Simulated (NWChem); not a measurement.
# C$_{2}$H$_{3}$ClF$_{2}$Si; SMILES F[SiH](F)/C=C\Cl

```xyz
9

F     -0.6024    -2.5445     0.2969
Si     0.1136    -1.0787     0.2980
F      1.4590    -1.2152    -0.6116
C     -1.0986     0.1017    -0.4742
C     -0.9786     1.4422    -0.4579
Cl     0.3736     2.2698     0.2600
H      0.5246    -0.7476     1.6906
H     -2.0010    -0.3040    -0.9647
H     -1.7126     2.1399    -0.8933
```
Atoms are numbered in this order, from 1.

Program: NWChem. Structure relaxed at the PBE-D3(BJ)/def2-SVP level. Vertical excitations in the gas phase; the lowest state need not have the same character in each row.

For level PBE0/def2-SVP, full TDDFT:

| Quantity | Result |
|---|---|
| lowest excitation, singlet (eV) | 6.20 |
| oscillator strength of that lowest state | 0.183 |
| lowest state with f > 0.02, singlet (eV) | 6.20 |
| oscillator strength of that bright state | 0.183 |
| orbital gap (eV) | 6.73 |

**Question.** Estimate the same quantities for level PBE/def2-SVP, full TDDFT.

**Answer.** 
- lowest excitation, singlet (eV) = 5.56
- oscillator strength of that lowest state = 0.008
- lowest state with f > 0.02, singlet (eV) = 5.80
- oscillator strength of that bright state = 0.168
- orbital gap (eV) = 4.60
